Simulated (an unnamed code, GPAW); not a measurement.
# Geometry or basis: what sets the conductance of butane-1,4-dithiol between two Ir chains

Wanted: T(E) of butane-1,4-dithiol between two Ir chains at a relaxed geometry in two programs, beside the unrelaxed structure.

Calculated with GPAW 26.7.0 and the unnamed code; unnamed-code plane waves; relaxation of the junction with the lead ends held, in the first sound run; inputs show where later runs differ.

## (1) Set-up

The cell holds 30 atoms: 16 Ir, 2 S, 8 H and 4 C. Cell: a = 11.006 Å, b = 9.383 Å, c = 43.526 Å, α = 90.0°, β = 90.0°, γ = 90.0°. Regions: left lead, 8 atoms (8 Ir); channel, 14 atoms (2 S, 8 H and 4 C); right lead, 8 atoms (8 Ir). Vacuum lies along a and b. The structure is stacked along c, and the current runs across the ab planes.

## (2) Relaxing the atoms

Transmission follows bond lengths closely, so the atoms between the held lead ends are relaxed first, from a slightly shaken start that lets symmetry break.

File input.yaml:

```yaml
crystal:
  lattice:
    - [11.0062315888, 0.0, 0.0]
    - [0.0, 9.3833769833, 0.0]
    - [0.0, 0.0, 43.5255109015]
  atoms:
    - { symbol: Ir, position: [0.5, 0.5, 0.0264212866] }
    - { symbol: Ir, position: [0.5, 0.5, 0.0792638599] }
    - { symbol: Ir, position: [0.5, 0.5, 0.1321064332] }
    - { symbol: Ir, position: [0.5, 0.5, 0.1849490065] }
    - { symbol: Ir, position: [0.5, 0.5, 0.2377915798] }
    - { symbol: Ir, position: [0.5, 0.5, 0.2906341531] }
    - { symbol: Ir, position: [0.5042920444, 0.5023763834, 0.3428082296] }
    - { symbol: Ir, position: [0.4994221334, 0.4990832834, 0.3979475992] }
    - { symbol: S, position: [0.3506109263, 0.4203523172, 0.4329256291] }
    - { symbol: H, position: [0.3758422781, 0.6227153669, 0.4651408921] }
    - { symbol: C, position: [0.3744478041, 0.5081572889, 0.469647351] }
    - { symbol: H, position: [0.5698508035, 0.490301173, 0.4708432269] }
    - { symbol: H, position: [0.2950475208, 0.4823476959, 0.4841964778] }
    - { symbol: C, position: [0.4869282078, 0.4629321167, 0.4842162651] }
    - { symbol: H, position: [0.4889504525, 0.3413108967, 0.4882642273] }
    - { symbol: H, position: [0.5101973635, 0.6519537557, 0.5109538623] }
    - { symbol: C, position: [0.5070215636, 0.5375703333, 0.5146236424] }
    - { symbol: H, position: [0.7032568682, 0.5136158359, 0.5159998751] }
    - { symbol: H, position: [0.4358582503, 0.5141706788, 0.5317753413] }
    - { symbol: C, position: [0.6250022826, 0.4885616137, 0.5306059061] }
    - { symbol: H, position: [0.6271755165, 0.378472706, 0.5353963374] }
    - { symbol: S, position: [0.6459568044, 0.5868792938, 0.5670978627] }
    - { symbol: Ir, position: [0.5019082619, 0.5014343646, 0.6038541943] }
    - { symbol: Ir, position: [0.500602664, 0.4976892236, 0.6568961771] }
    - { symbol: Ir, position: [0.5, 0.5, 0.7093658469] }
    - { symbol: Ir, position: [0.5, 0.5, 0.7622084202] }
    - { symbol: Ir, position: [0.5, 0.5, 0.8150509935] }
    - { symbol: Ir, position: [0.5, 0.5, 0.8678935668] }
    - { symbol: Ir, position: [0.5, 0.5, 0.9207361401] }
    - { symbol: Ir, position: [0.5, 0.5, 0.9735787134] }
kpoints:
  mp_grid: { grid: [1, 1, 2] }
hamiltonian:
  xc: pbe
scf:
  occupations: { method: fermi_dirac, width: 0.1 }
relax:
  f_tol: 0.03
  max_steps: 80
  constraints: [{ sites: [0, 1, 2, 3, 4, 5, 24, 25, 26, 27, 28, 29] }]
```

Started as:

```sh
$ dft run input.yaml --threads 4 --pin off --max-ram 8192MiB --backend cpu --events-out ev --progress --plain --runs-dir out
```

Numbers of over 12 decimals in the logs are rounded to 6 here.

Log:

```text
Engine: dft, aarch64-unknown-linux-gnu
Pseudopotentials: kind: paw
Pseudopotential: Ir, paw, valence charge 17, recommended cutoff 420 eV (normal), Ir.paw
Pseudopotential: S, paw, valence charge 6, recommended cutoff 420 eV (normal), S.paw
Pseudopotential: H, paw, valence charge 1, recommended cutoff 420 eV (normal), H.paw
Pseudopotential: C, paw, valence charge 4, recommended cutoff 420 eV (normal), C.paw
Functional definition: PBE
  parameter kappa = 0.804
  parameter beta = 0.066725
  exchange = pbe_x(kappa = kappa, mu = beta*pi^2/3)
  correlation = pbe_c(beta = beta)
Crystal: 30 atoms, lattice volume = 4495.124 Å³
Basis set: ecut = 420 eV, 87939 PW (Γ), exchange–correlation on 150×128×600 points (8 copies of the dense FFT grid, shifted against one another)
Bands: 185, of which v1, the nominal top of the filled ones, is band 154 counted from 1 (153 counted from 0)
Symmetry: 1 space group operations
Space group: P1 (ITA 1), of the structure as read, at distance tolerance 1.7e-4 Å
k-points: 2
Non-local potential: Ir, projectors of the file, l = 0: 3, l = 1: 2, l = 2: 2, l = 3: 1
Non-local potential: S, projectors of the file, l = 0: 2, l = 1: 2, l = 2: 2
Non-local potential: H, projectors of the file, l = 0: 2, l = 1: 1
Non-local potential: C, projectors of the file, l = 0: 2, l = 1: 2, l = 2: 1
PAW form: soft (Blöchl's): semilocal exchange-correlation on the pseudo side does not see the compensation charge
PAW one-centre angular grid: Ir, 590 points (default); XC on 64 Gauss nodes
PAW one-centre angular grid: S, 110 points (default); XC on 64 Gauss nodes
PAW one-centre angular grid: H, 110 points (default); XC on 64 Gauss nodes
PAW one-centre angular grid: C, 110 points (default); XC on 64 Gauss nodes
Initial density: superposition of atomic densities (neutral atoms: chi_scale 0, normalization atom), corrected by the library's trained network
Initial wavefunctions: pseudopotential atomic-orbital guess
Functional: x = pbe(κ = 0.804, μ = 0.219515), c = pbe(β = 0.066725)
SCF iter   1: F=—  HF=-193840.877338 eV  |F-HF|=—  |Δ(HF+E_count)|=         —  Δρ=1.18e-2  dr2=4.80e1  ethr=1.77e-3  ⟨swp⟩=7.5  Hψ=1489  notcnv=0  defer=4
preconditioner: auto → LDOS  [metal: Δε(μ)=0.083 eV  Ē_g=4.728 eV  σ=0.100 eV  W_gap=0.20  n_scr=390 (ndim 8)  ℏωp=7.4 eV  f_vac=0.787  D(μ)=52.04/eV (n_scr^D=228)  β→1.0]
SCF iter   2: F=—  HF=-193840.547939 eV  |F-HF|=—  |Δ(HF+E_count)|=   3.29e-1  Δρ=4.86e-3  dr2=1.82e0  ethr=1.77e-3  ⟨swp⟩=3.0  Hψ=456  notcnv=0  defer=6
SCF iter   3: F=—  HF=-193840.487775 eV  |F-HF|=—  |Δ(HF+E_count)|=   6.02e-2  Δρ=1.95e-3  dr2=1.62e-1  ethr=5.92e-4  ⟨swp⟩=2.0  Hψ=394  notcnv=0  defer=6
SCF iter   4: F=—  HF=-193840.460724 eV  |F-HF|=—  |Δ(HF+E_count)|=   2.71e-2  Δρ=4.14e-4  dr2=2.87e-2  ethr=5.26e-5  ⟨swp⟩=2.0  Hψ=535  notcnv=0  defer=6
SCF iter   5: F=—  HF=-193840.461909 eV  |F-HF|=—  |Δ(HF+E_count)|=   1.19e-3  Δρ=2.00e-4  dr2=5.35e-3  ethr=9.30e-6  ⟨swp⟩=2.0  Hψ=368  notcnv=0  defer=6
SCF iter   6: F=—  HF=-193840.461371 eV  |F-HF|=—  |Δ(HF+E_count)|=   5.38e-4  Δρ=1.08e-4  dr2=1.15e-3  ethr=1.74e-6  ⟨swp⟩=2.0  Hψ=408  notcnv=0  defer=6
SCF iter   7: F=—  HF=-193840.461415 eV  |F-HF|=—  |Δ(HF+E_count)|=   4.32e-5  Δρ=6.14e-5  dr2=4.30e-4  ethr=3.73e-7  ⟨swp⟩=2.0  Hψ=389  notcnv=0  defer=6
SCF iter   8: F=—  HF=-193840.461421 eV  |F-HF|=—  |Δ(HF+E_count)|=   6.56e-6  Δρ=3.12e-5  dr2=9.51e-5  ethr=1.40e-7  ⟨swp⟩=2.0  Hψ=389  notcnv=0  defer=6
SCF iter   9: F=-193840.461414 eV  HF=-193840.461423 eV  |F-HF|=9.46e-6  |Δ(HF+E_count)|=   2.12e-6  Δρ=1.28e-5  dr2=1.44e-5  ethr=7.31e-9  ⟨swp⟩=4.0  Hψ=1058  notcnv=0
SCF 1 converged in 9 iterations: F = -193840.461414 eV  dr2 = 1.44e-5
  greatest PAW one-centre occupation: 1.000 electrons in one spin orbital (limit 2), on the Ir atom at site 4 (counted from 0), in its partial waves of l = 1
relax step   1: F+E_penalty+E_count = -193840.46141389 eV  Δ(F+E_penalty+E_count) = +0.000e0 eV  max|allowed force component| = 2.134e0 eV/Å  Δτ_max = 0.0000 Å  (9 SCF iters, dr2 threshold 2.25e-5 eV, accepted)
Initial density: handed on by an earlier stage of this run
Initial wavefunctions: those handed on with the density
iter 1 solved again at ethr=1.21e-3 eV; its pass at ethr=3.10e-3 eV (dr2=3.74e0 eV) is discarded
SCF iter   1: F=—  HF=-193841.515716 eV  |F-HF|=—  |Δ(HF+E_count)|=         —  Δρ=5.99e-3  dr2=3.72e0  ethr=1.21e-3  ⟨swp⟩=1.0  Hψ=1462  notcnv=0  defer=5
preconditioner: auto → LDOS  [metal: Δε(μ)=0.028 eV  Ē_g=4.794 eV  σ=0.100 eV  W_gap=0.07  n_scr=390 (ndim 8)  ℏωp=7.4 eV  f_vac=0.793  D(μ)=52.24/eV (n_scr^D=228)  β→1.0]
SCF iter   2: F=—  HF=-193841.417760 eV  |F-HF|=—  |Δ(HF+E_count)|=   9.80e-2  Δρ=2.78e-3  dr2=4.21e-1  ethr=1.21e-3  ⟨swp⟩=2.0  Hψ=599  notcnv=0  defer=5
SCF iter   3: F=—  HF=-193841.366440 eV  |F-HF|=—  |Δ(HF+E_count)|=   5.13e-2  Δρ=1.58e-3  dr2=1.82e-1  ethr=1.37e-4  ⟨swp⟩=2.0  Hψ=761  notcnv=0  defer=5
SCF iter   4: F=—  HF=-193841.339461 eV  |F-HF|=—  |Δ(HF+E_count)|=   2.70e-2  Δρ=5.16e-4  dr2=1.88e-2  ethr=5.92e-5  ⟨swp⟩=2.0  Hψ=412  notcnv=0  defer=5
SCF iter   5: F=—  HF=-193841.336560 eV  |F-HF|=—  |Δ(HF+E_count)|=   2.90e-3  Δρ=1.60e-4  dr2=2.84e-3  ethr=6.11e-6  ⟨swp⟩=2.0  Hψ=455  notcnv=0  defer=5
SCF iter   6: F=—  HF=-193841.336686 eV  |F-HF|=—  |Δ(HF+E_count)|=   1.26e-4  Δρ=7.22e-5  dr2=6.57e-4  ethr=9.21e-7  ⟨swp⟩=2.0  Hψ=453  notcnv=0  defer=5
SCF iter   7: F=-193841.336661 eV  HF=-193841.336662 eV  |F-HF|=9.18e-7  |Δ(HF+E_count)|=   2.38e-5  Δρ=2.45e-5  dr2=4.91e-5  ethr=3.25e-8  ⟨swp⟩=4.0  Hψ=1350  notcnv=0
smearing: bands 152 to 154 share 3.269 electrons (they would hold 4.000 with every lower band full and every higher one empty; bands counted from 0; each is filled to between 0.5310 and 0.5639 of a full level; at each k-point the levels lie within 1.3e-2 eV, against a smearing width of 0.1000 eV). The entropy term TS of this state is 1.6734 eV
SCF 2 converged in 7 iterations: F = -193841.336661 eV  dr2 = 4.91e-5
  greatest PAW one-centre occupation: 1.000 electrons in one spin orbital (limit 2), on the Ir atom at site 25 (counted from 0), in its partial waves of l = 1
relax step   2: F+E_penalty+E_count = -193841.33666088 eV  Δ(F+E_penalty+E_count) = -8.752e-1 eV  max|allowed force component| = 1.039e0 eV/Å  Δτ_max = 0.1944 Å  (7 SCF iters, dr2 threshold 1.00e-4 eV, accepted)
iter 1 solved again at ethr=2.05e-4 eV; its pass at ethr=3.10e-3 eV (dr2=6.32e-1 eV) is discarded
SCF iter   1: F=—  HF=-193841.848469 eV  |F-HF|=—  |Δ(HF+E_count)|=         —  Δρ=4.69e-3  dr2=5.62e-1  ethr=2.05e-4  ⟨swp⟩=2.0  Hψ=1456  notcnv=0  defer=9
[...]
relax step  15: F+E_penalty+E_count = -193843.55441881 eV  Δ(F+E_penalty+E_count) = -1.529e-2 eV  max|allowed force component| = 1.399e-1 eV/Å  Δτ_max = 0.0752 Å  (7 SCF iters, dr2 threshold 7.10e-5 eV, accepted)
relax step  16: F+E_penalty+E_count = -193843.56406880 eV  Δ(F+E_penalty+E_count) = -9.650e-3 eV  max|allowed force component| = 1.058e-1 eV/Å  Δτ_max = 0.1279 Å  (8 SCF iters, dr2 threshold 5.39e-6 eV, accepted)
relax step  17: F+E_penalty+E_count = -193843.56910563 eV  Δ(F+E_penalty+E_count) = -5.037e-3 eV  max|allowed force component| = 7.940e-2 eV/Å  Δτ_max = 0.0903 Å  (7 SCF iters, dr2 threshold 3.08e-6 eV, accepted)
relax step  18: F+E_penalty+E_count = -193843.57101543 eV  Δ(F+E_penalty+E_count) = -1.910e-3 eV  max|allowed force component| = 1.586e-1 eV/Å  Δτ_max = 0.1408 Å  (7 SCF iters, dr2 threshold 3.55e-6 eV, accepted)
relax step  19: F+E_penalty+E_count = -193843.57360576 eV  Δ(F+E_penalty+E_count) = -2.590e-3 eV  max|allowed force component| = 6.583e-2 eV/Å  Δτ_max = 0.0105 Å  (6 SCF iters, dr2 threshold 1.41e-5 eV, accepted)
relax step  20: F+E_penalty+E_count = -193843.57486631 eV  Δ(F+E_penalty+E_count) = -1.261e-3 eV  max|allowed force component| = 1.228e-2 eV/Å  Δτ_max = 0.0548 Å  (9 SCF iters, accepted)
relax step  21: F+E_penalty+E_count = -193843.57543457 eV  Δ(F+E_penalty+E_count) = -5.683e-4 eV  max|allowed force component| = 1.651e-2 eV/Å  Δτ_max = 0.0515 Å  (9 SCF iters, accepted)
SCF iter   1: F=—  HF=-193843.580178 eV  |F-HF|=—  |Δ(HF+E_count)|=         —  Δρ=1.17e-3  dr2=2.79e-2  ethr=7.54e-5  ⟨swp⟩=6.0  Hψ=941  notcnv=0  defer=4
preconditioner: auto → LDOS  [metal: Δε(μ)=0.038 eV  Ē_g=4.832 eV  σ=0.100 eV  W_gap=0.10  n_scr=390 (ndim 8)  ℏωp=7.4 eV  f_vac=0.793  D(μ)=50.12/eV (n_scr^D=214)  β→1.0]
SCF iter   2: F=—  HF=-193843.577307 eV  |F-HF|=—  |Δ(HF+E_count)|=   2.87e-3  Δρ=3.03e-4  dr2=4.83e-3  ethr=9.06e-6  ⟨swp⟩=3.0  Hψ=776  notcnv=0  defer=4
SCF iter   3: F=—  HF=-193843.576851 eV  |F-HF|=—  |Δ(HF+E_count)|=   4.56e-4  Δρ=1.42e-4  dr2=1.82e-3  ethr=1.57e-6  ⟨swp⟩=3.0  Hψ=674  notcnv=0  defer=4
SCF iter   4: F=—  HF=-193843.576610 eV  |F-HF|=—  |Δ(HF+E_count)|=   2.41e-4  Δρ=5.23e-5  dr2=2.46e-4  ethr=5.92e-7  ⟨swp⟩=2.0  Hψ=502  notcnv=0  defer=4
SCF iter   5: F=—  HF=-193843.576650 eV  |F-HF|=—  |Δ(HF+E_count)|=   4.00e-5  Δρ=2.71e-5  dr2=7.72e-5  ethr=8.00e-8  ⟨swp⟩=2.0  Hψ=540  notcnv=0  defer=4
SCF iter   6: F=—  HF=-193843.575665 eV  |F-HF|=—  |Δ(HF+E_count)|=   9.85e-4  Δρ=1.12e-5  dr2=1.22e-5  ethr=2.51e-8  ⟨swp⟩=2.0  Hψ=474  notcnv=0  defer=4
SCF iter   7: F=—  HF=-193843.575671 eV  |F-HF|=—  |Δ(HF+E_count)|=   5.78e-6  Δρ=4.23e-6  dr2=1.46e-6  ethr=3.97e-9  ⟨swp⟩=2.0  Hψ=543  notcnv=0  defer=4
SCF iter   8: F=—  HF=-193843.575672 eV  |F-HF|=—  |Δ(HF+E_count)|=   8.74e-7  Δρ=1.66e-6  dr2=2.31e-7  ethr=4.76e-10  ⟨swp⟩=2.0  Hψ=553  notcnv=0  defer=4
SCF iter   9: F=-193843.575672 eV  HF=-193843.575672 eV  |F-HF|=2.04e-9  |Δ(HF+E_count)|=   2.59e-7  Δρ=6.48e-7  dr2=3.16e-8  ethr=3.25e-11  ⟨swp⟩=4.0  Hψ=1179  notcnv=0
SCF 22 converged in 9 iterations: F = -193843.575672 eV  dr2 = 3.16e-8
relax step  22: F+E_penalty+E_count = -193843.57567212 eV  Δ(F+E_penalty+E_count) = -2.375e-4 eV  max|allowed force component| = 1.704e-2 eV/Å  Δτ_max = 0.0452 Å  (9 SCF iters, accepted)
SCF converged after 9 iterations
Free energy (F): -193843.575672 eV
Harris-Foulkes:  -193843.575672 eV  (|F-HF|=2.04e-9)
Internal energy: -193842.008710 eV  (E = F + TS)
E sigma→0 (E₀):  -193842.792191 eV
Entropy (-TS):   -1.566962 eV (-52.232 meV/atom)
Fermi energy:    -3.624335 eV
--- Per-component energies (eV) ---
  E_band       = -9255.969240
  E_kinetic    = 10591.572798
  E_local      = -99475.902213  (includes V_loc(G=0)·N_el)
  E_nonlocal   = 1404.151132
  E_hartree    = 43603.999868
  E_xc         = -4673.655326
  E_vxc        = -5205.279320  (∫ρ·V_xc dr)
  E_paw        = -149193.474046  (= ΣΔE_a)
  E_vpaw       = -3778.501020  (= ΣTr[D̂ρ^β])
  E_aug_tail   = -0.009857  (compensation charges beyond the density's cutoff)
  E_ewald      = 3901.308934
  E_smearing   = -1.566962  (= −TS)
  E_closure    = -0.000000  (closes the sum)
  Σ components = -193843.575672   (vs F -193843.575672, Δ=0.00e0)
--- Forces (eV/Å), atoms counted from 1 ---
  atom   1  Ir     0.02217159     0.08075105     0.03948104
  atom   2  Ir    -0.01665090    -0.09317443    -0.06735788
  atom   3  Ir     0.01918181     0.09384677    -0.09439144
  atom   4  Ir    -0.03216383    -0.05038209     0.26200766
  atom   5  Ir    -0.12180002    -0.35007902    -0.03909060
  atom   6  Ir     0.16229388     0.39963969    -0.11181801
  atom   7  Ir     0.00583805     0.01704233    -0.00321241
  atom   8  Ir    -0.00745464    -0.01473368     0.00418294
  atom   9  S      0.00424405     0.00758912    -0.00969296
  atom  10  H     -0.00162373    -0.00231885     0.00117854
  atom  11  C     -0.00292458     0.00543017    -0.00077303
  atom  12  H     -0.00754132     0.00147693     0.00065422
  atom  13  H      0.00615102    -0.00151216     0.00042807
  atom  14  C      0.00101007    -0.00990589    -0.00610708
  atom  15  H      0.00404179     0.00617622    -0.00044650
  atom  16  H     -0.00409050    -0.00543851     0.00031864
  atom  17  C     -0.00257849     0.00816063     0.00767426
  atom  18  H     -0.00568352     0.00218445     0.00049547
  atom  19  H      0.00680011    -0.00151365    -0.00115678
  atom  20  C      0.00217442    -0.00719178    -0.00573089
  atom  21  H      0.00057325     0.00115957    -0.00153947
  atom  22  S     -0.00219158     0.00044821     0.01001571
  atom  23  Ir     0.00241323     0.00410765     0.00547406
  atom  24  Ir    -0.00278318    -0.01015978     0.00452563
  atom  25  Ir    -0.12272519    -0.41303503     0.10382400
  atom  26  Ir     0.08117527     0.36075078     0.04344915
  atom  27  Ir     0.03729408     0.05309404    -0.26446189
  atom  28  Ir    -0.02609674    -0.09256519     0.09254726
  atom  29  Ir     0.02009965     0.09209063     0.06883879
  atom  30  Ir    -0.01914443    -0.08195966    -0.03932371
  max |Σ_I F_I| component: 2.15e-5 eV/Å
--- Relaxed structure (22 steps of the walk, 22 accepted, 0 SCFs on fresh bases) ---
  F+E_penalty+E_count = -193843.57567212 eV   max|allowed force component| = 1.704e-2 eV/Å
  atoms:
    - { symbol: Ir, position: [0.5, 0.5, 0.0264212866] }
    - { symbol: Ir, position: [0.5, 0.5, 0.0792638599] }
    - { symbol: Ir, position: [0.5, 0.5, 0.1321064332] }
    - { symbol: Ir, position: [0.5, 0.5, 0.1849490065] }
    - { symbol: Ir, position: [0.5, 0.5, 0.2377915798] }
    - { symbol: Ir, position: [0.5, 0.5, 0.2906341531] }
    - { symbol: Ir, position: [0.458696, 0.358393, 0.332267] }
    - { symbol: Ir, position: [0.517590, 0.438927, 0.379186] }
    - { symbol: S, position: [0.491331, 0.360054, 0.425534] }
    - { symbol: H, position: [0.525900, 0.596577, 0.448506] }
    - { symbol: C, position: [0.471390, 0.503636, 0.455098] }
    - { symbol: H, position: [0.603856, 0.415565, 0.486668] }
    - { symbol: H, position: [0.374978, 0.533876, 0.454399] }
    - { symbol: C, position: [0.507520, 0.447114, 0.486993] }
    - { symbol: H, position: [0.455090, 0.349861, 0.491984] }
    - { symbol: H, position: [0.538724, 0.655035, 0.507824] }
    - { symbol: C, position: [0.486415, 0.557699, 0.512812] }
    - { symbol: H, position: [0.619347, 0.472238, 0.545466] }
    - { symbol: H, position: [0.390041, 0.589083, 0.513150] }
    - { symbol: C, position: [0.522662, 0.501186, 0.544700] }
    - { symbol: H, position: [0.468983, 0.407387, 0.551165] }
    - { symbol: S, position: [0.500614, 0.643837, 0.574369] }
    - { symbol: Ir, position: [0.477909, 0.563041, 0.620698] }
    - { symbol: Ir, position: [0.530345, 0.646314, 0.667873] }
    - { symbol: Ir, position: [0.5, 0.5, 0.7093658469] }
    - { symbol: Ir, position: [0.5, 0.5, 0.7622084202] }
    - { symbol: Ir, position: [0.5, 0.5, 0.8150509935] }
    - { symbol: Ir, position: [0.5, 0.5, 0.867894] }
    - { symbol: Ir, position: [0.5, 0.5, 0.9207361401] }
    - { symbol: Ir, position: [0.5, 0.5, 0.9735787134] }
```

Elapsed: 21 min, on 4 threads of Arm Neoverse N1, shared host; peak memory 7.1 GiB; 82 min of CPU time.

The steps of the relaxation:

```
step  energy less that of the first step (eV)  largest force component (eV/Å)
   1                                   0.0000                          2.1344
   2                                  -0.8752                          1.0387
   3                                  -1.2767                          0.6545
   4                                  -1.6649                          0.7227
   5                                  -1.9875                          0.4369
   6                                  -2.2601                          0.3881
   7                                  -2.5067                          0.3485
   8                                  -2.7088                          0.2767
   9                                  -2.8523                          0.1474
  10                                  -2.9484                          0.1337
  11                                  -3.0105                          0.0660
  12                                  -3.0470                          0.1572
  13                                  -3.0639                          0.2392
  14                                  -3.0777                          0.2665
  15                                  -3.0930                          0.1399
  16                                  -3.1027                          0.1058
  17                                  -3.1077                          0.0794
  18                                  -3.1096                          0.1586
  19                                  -3.1122                          0.0658
  20                                  -3.1135                          0.0123
  21                                  -3.1140                          0.0165
  22                                  -3.1143                          0.0170
```

The atoms that moved most (Å):

```
atom      dx      dy      dz  length
 H21  -1.741   0.271   0.686   1.891
 H10   1.652  -0.245  -0.724   1.820
 S22  -1.600   0.534   0.316   1.716
  S9   1.549  -0.566  -0.322   1.680
 H13   0.880   0.484  -1.297   1.640
 H18  -0.924  -0.388   1.283   1.627
 Ir7  -0.502  -1.351  -0.459   1.513
Ir24   0.327   1.395   0.478   1.510
```

This step gave:

```yaml
free_energy: -193843.5757 eV
smearing_term_ts: 1.567 eV
symmetry_operations: 1
```

The relaxation lowered the energy of the cell by 3.11 eV.

(Continued in part 2 of 4.)

[Logs are printed without paths, hosts, clocks, repeated set-up lines and the standing remarks that a program may print on its own settings, such as how far it seeks lower states.]

[Hosts, paths, dates, database ids (printed as entryN), source tags and the programs' standing remarks are cut or masked in the printed files.]
